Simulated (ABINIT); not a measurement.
A worked fit of the energy against the cutoff, with one run withheld: CsBr (P4mm, 2 atoms in the cell)

```xyz
2
Lattice="4.2686 0.0000 0.0000 0.0000 4.2686 0.0000 0.0000 0.0000 4.2686" Properties=species:S:1:pos:R:3 pbc="T T T"
Cs     0.0000     0.0000     0.0500
Br     2.1343     2.1343     2.1343
```

Computed with PBE, norm-conserving pseudopotentials (PseudoDojo nc-sr-05 PBE standard) (plane waves; ABINIT 10.0.3).

Base settings: pseudos = [Cs.upf, Br.upf]; ecut = 25 Ha; ixc = 11; occopt = 3; tsmear = 0.02 eV; ngkpt = 2 2 2; nshiftk = 1; shiftk = 0 0 0; potentials = PseudoDojo nc-sr-05 PBE standard; nband = 13.

The last step of the ladder, which sets the zero, is ecut = 60 Ha.

The starting cell has typed, rounded lattice constants, without a prior relaxation at this level. Its lattice was rescaled by up to half a per cent. One atom was moved a little off its site on purpose. The mesh is very coarse (it stands for a supercell whose shortest vector is 9 Å): a converged loop gives no converged values here.

An empirical form for the window shown: the miss falls exponentially with the largest wave vector, which goes as √cutoff: ln(ΔF) = a + b·√cutoff.

| ecut | √cutoff (√Ha) | F less the last step's (meV/atom) | ln of it |
|---|---|---|---|
| 10 Ha | 3.162 | 755.47 | 6.627 |
| 11 Ha | 3.317 | 465.22 | 6.143 |
| 12 Ha | 3.464 | ? | ? |
| 14 Ha | 3.742 | 82.99 | 4.419 |
| 15 Ha | 3.873 | 44.76 | 3.801 |

Q: Fit the line to the 4 rows given and predict the withheld one.

A: Means: x̄ = 3.5235, ȳ = 5.2475. Σ(x − x̄)(y − ȳ) = -1.370 and Σ(x − x̄)² = 0.3432, so b = -3.992 and a = ȳ − b·x̄ = 19.313; ΔF halves for each 0.17 in √cutoff. The largest residual of the fitted rows is 0.071. At x = 3.464 the line gives 5.485, that is 241 meV/atom. The run gave 251.16 meV/atom, a miss of 10.16 meV/atom (4 %). The table is a window of a longer ladder. The rows were chosen because the form fits them, the withheld one included, so this shows the method and is no test of the form.

Left out of this page: 10 runs of the series outside the window shown, repeating another row's setting, or not comparable.
